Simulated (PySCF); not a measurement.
Gas-phase reaction: Ge3H8 + NH → 3 GeH3 + N

Energies from PySCF, thermal terms from the rigid-rotor harmonic-oscillator model, ideal gas at 1 bar. † marks an energy on the PBE0/def2-TZVP geometry and frequencies; other levels use their own. CCSD(T) freezes the core. 6-31G* has spherical d functions here. Open shells (unrestricted): NH (multiplicity 3), GeH3 (multiplicity 2), N (multiplicity 4); the rest are closed-shell singlets. Ge: all electrons, no relativistic terms. GeH3: computed as isolated molecules; such fragments, hydroxides, amides, oligomers or adducts are transient or little studied in the gas. CCSD(T) isn't extrapolated to the basis-set limit. The harmonic model lacks anharmonicity and excited electronic states, which grow with temperature; levels with a mode under 35 cm⁻¹ are left out. Internal rotation in Ge3H8 is treated as a harmonic vibration of one conformer, which makes the entropy rough.

ΔH° and ΔS° at 298 K: BLYP/def2-TZVP† 544 kJ, 275 J/K; CCSD(T)/def2-SVP† 503 kJ, 275 J/K; HF/6-31G* 332 kJ, 278 J/K; HF/def2-TZVP† 334 kJ, 275 J/K.

Problem. With the heat capacities included, give log10 K (1 bar) at 500, 600, 1000, 1400, 2000 K from BLYP/def2-TZVP†, CCSD(T)/def2-SVP†, HF/6-31G*, HF/def2-TZVP†.

Solution. 
| T (K) | BLYP/def2-TZVP† | CCSD(T)/def2-SVP† | HF/6-31G* | HF/def2-TZVP† |
|---|---|---|---|---|
| 500 | -42.5 | -38.3 | -20.2 | -20.6 |
| 600 | -33.1 | -29.6 | -14.5 | -14.8 |
| 1000 | -14.5 | -12.4 | -3.2 | -3.5 |
| 1400 | -6.6 | -5.1 | 1.5 | 1.2 |
| 2000 | -0.8 | 0.2 | 4.9 | 4.7 |
